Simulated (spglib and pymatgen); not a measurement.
Total pair distribution g(r) of the ideal crystal, all pairs weighted alike, broadened by a Gaussian of σ = 0.08 Å:

```
r (Å) | g(r)
      2.3 |  0.00
      2.4 | # 0.09
      2.5 | ##### 0.46
      2.6 | ########### 1.02
      2.7 | ###################### 2.03
      2.8 | ######################## 2.23
      2.9 | ############### 1.44
      3.0 | ######### 0.85
      3.1 | ###### 0.55
      3.2 | ########## 0.97
      3.3 | ##################### 2.01
      3.4 | ############################## 2.83
      3.5 | ##################### 1.97
      3.6 | ############### 1.42
      3.7 | ####### 0.70
      3.8 | ### 0.33
      3.9 | ##### 0.45
      4.0 | ######## 0.71
      4.1 | ######## 0.79
      4.2 | ###### 0.53
      4.3 | #### 0.35
      4.4 | ######## 0.75
      4.5 | ############### 1.43
      4.6 | ####################### 2.19
      4.7 | ################### 1.81
      4.8 | ######### 0.87
      4.9 | ########## 0.94
      5.0 | ####### 0.70
      5.1 | #### 0.37
      5.2 | ###### 0.59
      5.3 | ############ 1.14
      5.4 | ############### 1.43
      5.5 | ############### 1.38
      5.6 | ########### 1.07
      5.7 | ######### 0.82
      5.8 | ######## 0.71
      5.9 | ####### 0.64
      6.0 | ##### 0.48
```

### Question
Which structure gives this pair distribution?
A. BaCdAs2O7, P-1 (No. 2), a = 5.9235 Å, b = 7.4707 Å, c = 7.9011 Å, α = 100.58°, β = 90.72°, γ = 97.35°
B. Ba4Li2(CdAs2)3, Cmcm (No. 63), a = 4.6643 Å, b = 20.6364 Å, c = 17.3745 Å, α = β = γ = 90.00°
C. Ba4Li2(CdP2)3, Cmcm (No. 63), a = 4.5170 Å, b = 20.0692 Å, c = 16.9674 Å, α = β = γ = 90.00°

### Answer
B, Ba4Li2(CdAs2)3, Cmcm (No. 63), a = 4.6643 Å, b = 20.6364 Å, c = 17.3745 Å, α = β = γ = 90.00°

Other candidates: BaCdAs2O7, DFT-relaxed, Materials Project mp-1190335; Ba4Li2(CdP2)3, DFT-relaxed, Materials Project mp-1192527.

Structure: Materials Project mp-1192557, relaxed with DFT. Analysis: spglib and pymatgen, 0.01 Å.
